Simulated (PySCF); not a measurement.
# Computed properties of C3H4O2, SMILES O=C/C=C\O

C3H4O2, SMILES O=C/C=C\O. Coordinates come from a ωB97X-D3(BJ)/def2-SVP optimisation. Other conformers were not sampled. All values are computed for the isolated molecule unless a solvent is named; none is compared with measurement here.

**Structure.** The optimised structure has Cs symmetry. All 21 harmonic modes at ωB97X-D3(BJ)/def2-SVP (PySCF) are real, so it is a minimum. With heavy atoms numbered as in [O:1]=[CH:2]/[CH:3]=[CH:4]\[OH:5], the shortest bond between them is O1–C2 at 1.233 Å and the longest C2–C3 at 1.445 Å.

**Vibrations.** The strongest infrared lines (harmonic, unscaled, degenerate partners summed) lie at 1680 cm⁻¹ (379 km/mol, C 56 %, H 35 %, O 9 %), 3162 cm⁻¹ (241 km/mol, H 93 %), 1780 cm⁻¹ (216 km/mol, C 68 %, O 25 %). The softest mode is at 293 cm⁻¹ and the zero-point energy is 43.2 kcal/mol.

**Electronic structure.** PBE0/def2-TZVP (PySCF) places the frontier levels at -7.44 and -1.76 eV, a gap of 5.68 eV, and gives a dipole moment of 2.60 D and a mean polarisability of 43.5 bohr³. PBE/def2-TZVP (PySCF) at the same geometry gives -6.20 and -2.71 eV, so its gap is 2.19 eV narrower. An orbital gap is neither the optical nor the fundamental gap.

**Excitations.** TDDFT-PBE0/def2-SVPD (PySCF) has S1 at 4.03 eV (307 nm, f = 0.001, dark); the most intense of the 10 singlets computed lies at 5.15 eV (f = 0.21). T1 (TDA) is at 3.18 eV. TDDFT-PBE/def2-SVPD (PySCF) puts S1 at 3.64 eV. No vertical singlet excitation falls in the visible range (under 3.1 eV).

**NMR.** GIAO shifts at B3LYP/pcSseg-1 (PySCF) (non-relativistic, atoms alike by connectivity averaged): ¹³C from 109.7 to 200.3 ppm against TMS; ¹H from 5.6 to 14.9 ppm against TMS.

**Solvation.** SMD-M06-2X/6-31G* (PySCF) gives -3.2 kcal/mol in water, -3.9 kcal/mol in methanol, -3.6 kcal/mol in benzene (1 M in both phases, gas-phase geometry); of these solvents methanol holds the molecule best.
